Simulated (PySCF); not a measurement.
Gas-phase reaction: 2 InCl3.NH3 → 2 InCl3 + 2 N + 3 H2

Method: PySCF energies plus ideal-gas RRHO corrections (1 bar). † marks an energy on the PBE0/def2-TZVP geometry and frequencies; other levels use their own. MP2 freezes the core. Open shells (unrestricted): N (multiplicity 4); the rest are closed-shell singlets. In: scalar-relativistic def2 core potential, no spin-orbit coupling. Adducts (InCl3.NH3) have no counterpoise correction, and HF, PBE, BLYP, B3LYP and PBE0 lack dispersion. InCl3.NH3: computed as isolated molecules; such fragments, hydroxides, amides, oligomers or adducts are transient or little studied in the gas. MP2 isn't extrapolated to the basis-set limit; its ΔH°(298 K) is 1235.6 kJ in def2-SVP and 1280.3 kJ in def2-TZVPP. The harmonic model lacks anharmonicity and excited electronic states, which grow with temperature; levels with a mode under 35 cm⁻¹ are left out. Soft modes under 120 cm⁻¹ make the harmonic entropy rough for InCl3.NH3, InCl3.

```csv
level,"ΔE electronic, kJ","ΔH°(298 K), kJ","ΔS°(298 K), J/K","ΔG°(1200 K), kJ"
MP2/def2-SVP†,1337,1236,563,542
MP2/def2-TZVPP†,1381,1280,563,587
PBE/def2-SVP,1464,1368,566,672
PBE0/def2-QZVP†,1397,1296,563,602
PBE0/def2-SVP†,1431,1330,563,637
ωB97X-V/def2-TZVP†,1398,1297,563,603
```
ΔH° is lowest at MP2/def2-SVP† and highest at PBE/def2-SVP. No reference value is set beside these.
